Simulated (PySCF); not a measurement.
Gas-phase reaction: 2 AlH3 + C4H8 (isobutene) → 2 AlH(CH3)2

Computed with PySCF and rigid-rotor harmonic-oscillator thermochemistry at 1 bar. † marks an energy on the PBE0/def2-TZVP geometry and frequencies; other levels use their own. 6-31G* has spherical d functions here. All species are closed-shell singlets. B3LYP is the form with VWN-RPA correlation. AlH3, AlH(CH3)2: computed as isolated molecules; such fragments, hydroxides, amides, oligomers or adducts are transient or little studied in the gas.

B3LYP/6-31G* gives ΔH°(298 K) = -205 kJ.

**Question.** What do PBE/def2-SVP, PBE0/def2-SVP†, M06-2X/def2-TZVP† give?

**Answer.** PBE/def2-SVP: -228 kJ; PBE0/def2-SVP†: -237 kJ; M06-2X/def2-TZVP†: -263 kJ. For scale, ΔH°(298 K) is -205 kJ at this level, -241 kJ at ωB97M-V/def2-TZVP†, and runs from -264 to -176 kJ over the 18 levels computed († marks an energy on the PBE0/def2-TZVP geometry).
